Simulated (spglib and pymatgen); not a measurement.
Space group Pnma (No. 62); a = 13.3936 Å, b = 7.8327 Å, c = 6.2559 Å, α = 90.00°, β = 90.00°, γ = 90.00°

```tsv
atom	site	symmetry	x	y	z
Mg	4a	-1	0.0000	0.0000	0.0000
Mg	4c	.m.	0.2315	0.2500	0.5041
Si	4c	.m.	0.4110	0.2500	0.0941
Se	4c	.m.	0.0924	0.7500	0.2344
Se	4c	.m.	0.0675	0.2500	0.2570
Se	8d	1	0.3325	0.0214	0.2491
```

Problem. How many optical modes are there at Γ, of which symmetry, and which show in IR and Raman spectra?

Solution. Point group mmm, 28 atoms in the primitive cell, 84 modes. Γ = 11Ag + 7B1g + 11B2g + 7B3g + 10Au + 14B1u + 10B2u + 14B3u. Acoustic: B1u + B2u + B3u. IR active: 13B1u + 9B2u + 13B3u. Raman active: 11Ag + 7B1g + 11B2g + 7B3g. Silent: 10Au. (Labels as in phonopy's character tables, standard setting.)

Structure: Materials Project mp-1192582, relaxed with DFT. (spglib and pymatgen; tolerance 0.01 Å.)
